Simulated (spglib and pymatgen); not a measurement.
Total pair distribution g(r) of the ideal crystal, all pairs weighted alike, broadened by a Gaussian of σ = 0.08 Å:

| r (Å) | g(r) |
|---|---|
| 1.5 | 0.00 |
| 1.6 | 0.05 |
| 1.7 | 0.68 |
| 1.8 | 2.11 |
| 1.9 | 1.47 |
| 2.0 | 1.23 |
| 2.1 | 2.47 |
| 2.2 | 1.24 |
| 2.3 | 0.16 |
| 2.4 | 0.21 |
| 2.5 | 0.34 |
| 2.6 | 0.69 |
| 2.7 | 1.65 |
| 2.8 | 1.60 |
| 2.9 | 0.78 |
| 3.0 | 0.58 |
| 3.1 | 1.94 |
| 3.2 | 2.00 |
| 3.3 | 0.96 |
| 3.4 | 0.87 |
| 3.5 | 0.67 |
| 3.6 | 0.83 |
| 3.7 | 0.74 |
| 3.8 | 0.86 |
| 3.9 | 1.00 |
| 4.0 | 0.56 |
| 4.1 | 0.79 |
| 4.2 | 1.54 |
| 4.3 | 1.47 |
| 4.4 | 0.92 |
| 4.5 | 0.81 |
| 4.6 | 0.74 |
| 4.7 | 0.56 |
| 4.8 | 0.61 |
| 4.9 | 2.00 |
| 5.0 | 2.54 |
| 5.1 | 0.93 |
| 5.2 | 0.20 |
| 5.3 | 0.26 |
| 5.4 | 0.39 |
| 5.5 | 0.53 |
| 5.6 | 1.13 |
| 5.7 | 1.58 |
| 5.8 | 1.05 |
| 5.9 | 0.59 |
| 6.0 | 0.75 |

Task: To which candidate does the pair distribution belong?
(A) LiCuO2, C2/m (No. 12), a = 5.7058 Å, b = 2.6972 Å, c = 5.5119 Å, α = γ = 90.00°, β = 119.43°
(B) LiNbO3, R-3c, hexagonal axes (No. 167), a = b = 5.2694 Å, c = 13.9031 Å, α = β = 90.00°, γ = 120.00°
(C) LiMnO2, C2/m (No. 12), a = 5.4407 Å, b = 2.8099 Å, c = 5.3578 Å, α = γ = 90.00°, β = 116.23°
(D) Li3BrO, Pm-3m (No. 221), a = b = c = 3.9486 Å, α = β = γ = 90.00°

Result: A, LiCuO2, C2/m (No. 12), a = 5.7058 Å, b = 2.6972 Å, c = 5.5119 Å, α = γ = 90.00°, β = 119.43°

Other candidates: Li3BrO, DFT-relaxed, Materials Project mp-28593; LiNbO3, DFT-relaxed, Materials Project mp-552588; LiMnO2, DFT-relaxed, Materials Project mp-754656.

Coordinates from mp-9158 of the Materials Project (computed, not measured). (spglib and pymatgen; tolerance 0.01 Å.)
